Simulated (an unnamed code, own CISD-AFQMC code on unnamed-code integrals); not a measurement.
CHN, SMILES `C#N` (charge 0, multiplicity 1).

Cartesian coordinates (Å):
```xyz
3

C     -0.0265     0.0004     0.0000
N      1.1196    -0.0161     0.0000
H     -1.0931     0.0157     0.0000
```
Charge 0, multiplicity 1.

Frozen-core correlation energies in cc-pVTZ at a geometry from B3LYP-D3(BJ)/def2-TZVP, on an HF energy of -92.90894 Ha (<S^2> = 0.00). Wave-function levels are from the unnamed code, the walk from an own CISD-AFQMC code on the unnamed code integrals (time step 0.005/Ha, trial state from CCSD amplitudes, largest double 0.09).

```
level     correlation energy (mHa)
--------  ------------------------
MP2                         -343.8
CCSD                        -348.2
CCSD(T)                     -365.9
CCSDT(Q)                    -367.3
```

**Question.** What correlation energy does phaseless AFQMC give, and where does it lie among these levels?

**Answer.** -366.5 ± 0.4 mHa (one standard error). AFQMC minus each level: MP2 -22.7 mHa, CCSD -18.2 mHa, CCSD(T) -0.6 mHa, CCSDT(Q) +0.8 mHa.
